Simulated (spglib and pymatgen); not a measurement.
This cell was written in a non-standard basis with a shifted origin.

```
La(Al5Ru)2
1.0
    4.55028    -5.14432     0.00000
    4.55028     5.14432     9.16754
    0.00000     0.00000     9.16754
Al La Ru
20 2 4
Cartesian
  2.24643  -0.28330   8.78461
  2.63839   1.10546   6.49273
  4.70786   3.17451  12.43210
  6.05783  -1.62864   6.49273
  4.70786  -3.74110   5.13712
  2.24643  -0.28330   4.20084
  4.70786   0.96914  13.84454
  4.70786  -3.74110   7.84833
  4.70786   3.17451   9.72089
  3.35788   1.06204  11.07650
  7.16928  -0.28330   8.78461
  2.63839  -1.67206   1.90896
  4.70786  -1.53573   3.72468
  4.70786  -1.53573   9.26077
  6.77732  -1.67206  11.07650
  3.35788  -1.62864   6.49273
  6.77732   1.10546  15.66027
  7.16928  -0.28330  13.36838
  4.70786   0.96914   8.30845
  6.05783   1.06204  11.07650
  4.70786   3.60704  15.66027
  4.70786  -4.17364   1.90896
  6.98300   2.28886  17.95215
  6.98300   2.28886  13.36838
  2.43272   2.28886   8.78461
  2.43272   2.28886  13.36838
```

Problem. Reduce this cell to its standard setting and name the space group.

Solution. Orthorhombic, point group mmm, Pearson symbol oS52; the primitive cell holds 26 atoms. Sites, in one of the equivalent choices of origin:

Space group Cmcm (No. 63); a = 9.1006 Å, b = 10.2886 Å, c = 9.1675 Å, α = β = γ = 90.00°

| atom | site | symmetry | x | y | z |
|---|---|---|---|---|---|
| La | 4c | m2m | 0.0000 | 0.1219 | 0.7500 |
| Al | 8f | m.. | 0.0000 | 0.6217 | 0.0519 |
| Al | 8e | 2.. | 0.2295 | 0.0000 | 0.0000 |
| Al | 8f | m.. | 0.0000 | 0.1639 | 0.1021 |
| Al | 8g | ..m | 0.2726 | 0.1350 | 0.2500 |
| Al | 8g | ..m | 0.1483 | 0.3692 | 0.2500 |
| Ru | 8d | -1 | 0.2500 | 0.2500 | 0.0000 |

Structure: Materials Project mp-1211269, relaxed with DFT. By spglib and pymatgen, symprec 0.01 Å.
